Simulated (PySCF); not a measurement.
Gas-phase reaction: S6 ⇌ 3 S2

Computed with PySCF and rigid-rotor harmonic-oscillator thermochemistry at 1 bar. † marks an energy on the PBE0/def2-TZVP geometry and frequencies; other levels use their own. Open shells (unrestricted): S2 (multiplicity 3); the rest are closed-shell singlets.

ωB97M-V/def2-TZVP† gives ΔH°(298 K) = 294 kJ.

**Question.** What do LDA/def2-TZVP†, PBE0/def2-TZVP, HF/def2-TZVP† give?

**Answer.** LDA/def2-TZVP†: 412 kJ; PBE0/def2-TZVP: 258 kJ; HF/def2-TZVP†: 19 kJ. For scale, ΔH°(298 K) is 294 kJ at this level, 276 kJ at ωB97X-V/def2-TZVP†, and runs from -14 to 412 kJ over the 19 levels computed.
